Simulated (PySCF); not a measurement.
Gas-phase reaction: 3 PH₂ + O₂ = 2 PH₃ + PO₂

Computed with PySCF (xtb for GFN2) and rigid-rotor harmonic-oscillator thermochemistry at 1 bar. † marks an energy on the PBE0/def2-TZVP geometry and frequencies; other levels use their own. CCSD(T) freezes the core. 6-31G* has spherical d functions here. Open shells (unrestricted): PH₂ (multiplicity 2), O₂ (multiplicity 3), PO₂ (multiplicity 2); the rest are closed-shell singlets. GFN2 has no spin-polarisation term. PH₂: computed as isolated molecules; such fragments, hydroxides, amides, oligomers or adducts are transient or little studied in the gas. CCSD(T) isn't extrapolated to the basis-set limit.

```
level                ΔH°(298 K), kJ
-------------------  --------------
CCSD(T)/def2-SVP†               [?]
CCSD(T)/def2-TZVPP†            -642
GFN2-xTB                        [?]
HF/6-31G*                      -358
PBE0/def2-QZVP†                 [?]
PBE0/def2-TZVP                 -615
r2SCAN/def2-TZVP†              -627
```

**Question.** Complete the blanks.

**Answer.** 
- CCSD(T)/def2-SVP†, ΔH°(298 K), kJ: -527
- GFN2-xTB, ΔH°(298 K), kJ: -937
- PBE0/def2-QZVP†, ΔH°(298 K), kJ: -621
